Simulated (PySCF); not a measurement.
Gas-phase reaction: 3 SiHF3 = SiH3F + 4 F2 + 2 Si

Method: PySCF energies plus ideal-gas RRHO corrections (1 bar). The comparison is the NASA 1993 polynomial table, which mixes measured and estimated data. After a fit of one offset per element over all species, the range-separated, M06-2X, PBE0/def2-QZVP and CCSD(T)/def2-TZVPP enthalpies, where run, lie to one side of the table for SiH3F (+16 kJ/mol): a fault of the table's entry, another state or a shared error of the levels is possible; this was not checked at source. † marks an energy on the PBE0/def2-TZVP geometry and frequencies; other levels use their own. CCSD(T) freezes the core. 6-31G* has spherical d functions here. Open shells (unrestricted): Si (multiplicity 3, electronic degeneracy 9); the rest are closed-shell singlets. Spin-orbit splitting is ignored; it lowers the true energy and changes the entropy of Si. B3LYP is the form with VWN-RPA correlation. CCSD(T) isn't extrapolated to the basis-set limit; its ΔH°(298 K) is 3821.8 kJ in def2-SVP and 4075.6 kJ in def2-TZVPP. The harmonic model lacks anharmonicity and excited electronic states, which grow with temperature; levels with a mode under 35 cm⁻¹ are left out. The table's entry may be an old estimate for SiHF3, SiH3F (not checked at source).

ΔH° and ΔS° at 298 K: table 4126 kJ, 554 J/K; B3LYP/6-31G* 3881 kJ, 551 J/K; B3LYP/def2-TZVP† 4029 kJ, 550 J/K; BLYP/def2-TZVP† 3876 kJ, 550 J/K; CCSD(T)/def2-SVP† 3822 kJ, 550 J/K; HF/def2-TZVP† 4152 kJ, 550 J/K.

Question: With the heat capacities included, give log10 K at 500, 800, 1200, 1400, 1800 K for each.

Answer: 
```csv
T (K),table,B3LYP/6-31G*,B3LYP/def2-TZVP†,BLYP/def2-TZVP†,CCSD(T)/def2-SVP†,HF/def2-TZVP†
500,-402.0,-376.6,-392.1,-376.2,-370.5,-405.0
800,-240.3,-224.5,-234.3,-224.3,-220.8,-242.3
1200,-150.5,-140.2,-146.7,-140.1,-137.7,-152.1
1400,-124.9,-116.1,-121.7,-116.0,-114.0,-126.3
1800,-90.8,-84.1,-88.5,-84.0,-82.5,-92.1
```
Ten kJ in ΔG° is worth 1.04 decades in K at 500 K and 0.29 at 1800 K. Holding ΔH° and ΔS° at their 298 K values would give -90.8 (table), -83.9 (B3LYP/6-31G*), -88.2 (B3LYP/def2-TZVP†) at 1800 K.
